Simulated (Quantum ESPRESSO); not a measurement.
## Quadrupole interaction in Rb$_{2}$LiBiBr$_{6}$

```yaml
crystal:
  lattice:
    - [0.00000, 5.61795, 5.61795]
    - [5.61795, 0.00000, 5.61795]
    - [5.61795, 5.61795, 0.00000]
  atoms:
    - { symbol: Rb, position: [0.75000, 0.75000, 0.75000] }
    - { symbol: Rb, position: [0.25000, 0.25000, 0.25000] }
    - { symbol: Li, position: [0.50000, 0.50000, 0.50000] }
    - { symbol: Bi, position: [0.00000, 0.00000, 0.00000] }
    - { symbol: Br, position: [0.74488, 0.25512, 0.25512] }
    - { symbol: Br, position: [0.25512, 0.74488, 0.74488] }
    - { symbol: Br, position: [0.25512, 0.74488, 0.25512] }
    - { symbol: Br, position: [0.74488, 0.25512, 0.74488] }
    - { symbol: Br, position: [0.25512, 0.25512, 0.74488] }
    - { symbol: Br, position: [0.74488, 0.74488, 0.25512] }
```
Geometry: a computed entry of the Materials Project; it was not checked against measured cells. It is Rb2LiBiBr6 in Fm-3m; whether this form has been observed was not checked. Stability against distortions was not tested.

Computed: field gradients by PBE PAW (JTH datasets; density from pw.x of a modified build of Quantum ESPRESSO, gradients reconstructed from it by a script), 20 Ha, k-mesh 4×4×4 through Γ.

| site | site symmetry | Vzz (a.u.) | η_Q | ∣C_Q∣ (MHz) |
|---|---|---|---|---|
| Rb (atoms 1, 2) | -43m | 0 | – | 0 (⁸⁵Rb) |
| Li (atom 3) | m-3m | 0 | – | 0 (⁷Li) |
| Bi (atom 4) | m-3m | 0 | – | 0 (²⁰⁹Bi) |
| Br (atoms 5, 6, 7, 8, 9, 10) | 4mm | 2.428 | 0.00 | 179 (⁷⁹Br) |

Quadrupole moments taken as inputs (sizes, barn, from the tables of PySCF and pymatgen): ⁸⁵Rb 0.276, ⁷Li 0.0401, ²⁰⁹Bi 0.516, ⁷⁹Br 0.313.

Convention: |Vzz| is the largest principal value, η_Q = (Vxx − Vyy)/Vzz, |C_Q| = |eQVzz/h|. Cores are frozen. Against all-electron runs on small test molecules, this scheme's |Vzz| missed by −5 % on Br. Static lattice: thermal averaging is not included.
